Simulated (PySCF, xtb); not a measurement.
SiH₂I₂, SMILES I[SiH2]I.

Harmonic wavenumbers (cm⁻¹) from GFN2-xTB (xtb 6.7.1) at its own minimum, in rising order: 76, 364, 452, 463, 603, 718, 762, 2396, 2401.

Question: What does PBE0-D3(BJ)/def2-SVP in PySCF 2.14.0 give at its own minimum? (An estimate is asked for; the answer gives what the named calculation found.)

Answer: 85, 332, 404, 497, 660, 798, 914, 2257, 2275. Paired by order, the mean absolute difference is 75 cm⁻¹ and the zero-point energies are 11.8 and 11.8 kcal/mol.
